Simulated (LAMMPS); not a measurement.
Size series of Cu (fcc), shape icosahedron, heated in steps.

Computed with classical MD, pair style eam/alloy, file Cu_mishin1.eam.alloy (LAMMPS).

```
atoms  energy above bulk (eV/atom)
-----  ---------------------------
55                           0.584
309                          0.326
561                          0.267
923                          0.227
2057                         0.175
```

Fit a straight line, y = a + b x^(-1/3), to these rows (x is the first column, y the second) and predict the run at x = 147.

Least squares gives a = -0.0014959 and b = 2.224. At x = 147 the fit predicts 0.420 eV/atom. The run itself gave 0.418 eV/atom, so the fit is 0.44 % high.

Caution (1 of the 6 runs): the potential energy dips on heating as the particle rearranges, so no melting point is read from it.
